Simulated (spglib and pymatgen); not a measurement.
## Hg4BiS2Cl5 in P2₁

```cif
data_Bi2Cl10Hg8S4
_chemical_formula_sum 'Hg8 Bi2 S4 Cl10'
_space_group_name_H-M_alt 'P21'
_space_group_IT_number 4
_space_group_name_Hall 'P 2yb'
_cell_length_a 8.29029
_cell_length_b 10.69011
_cell_length_c 9.03091
_cell_angle_alpha 90.000
_cell_angle_beta 113.194
_cell_angle_gamma 90.000
loop_
_atom_site_label
_atom_site_type_symbol
_atom_site_symmetry_multiplicity
_atom_site_Wyckoff_symbol
_atom_site_fract_x
_atom_site_fract_y
_atom_site_fract_z
_atom_site_occupancy
Hg1 Hg 2 a 0.07560 0.68250 0.67120 1
Hg2 Hg 2 a 0.05110 0.16810 0.64460 1
Hg3 Hg 2 a 0.50250 0.68060 0.01520 1
Hg4 Hg 2 a 0.80510 0.43200 0.01980 1
Bi1 Bi 2 a 0.50300 0.43110 0.50990 1
S1 S 2 a 0.80260 0.20430 0.02910 1
S2 S 2 a 0.19400 0.15750 0.94450 1
Cl1 Cl 2 a 0.16220 0.42360 0.31010 1
Cl2 Cl 2 a 0.14420 0.93680 0.28720 1
Cl3 Cl 2 a 0.40260 0.45390 0.76900 1
Cl4 Cl 2 a 0.59320 0.39800 0.26000 1
Cl5 Cl 2 a 0.49900 0.18520 0.56780 1
```

Question: How many optical modes are there at Γ, of which symmetry, and which show in IR and Raman spectra?

Answer: Point group 2, 24 atoms in the primitive cell, 72 modes. Γ = 36A + 36B. Acoustic: A + 2B. IR active: 35A + 34B. Raman active: 35A + 34B. Silent: none. (Labels as in phonopy's character tables, standard setting.)

Coordinates from mp-1190557 of the Materials Project (computed, not measured). Worked out with spglib and pymatgen to 0.01 Å.
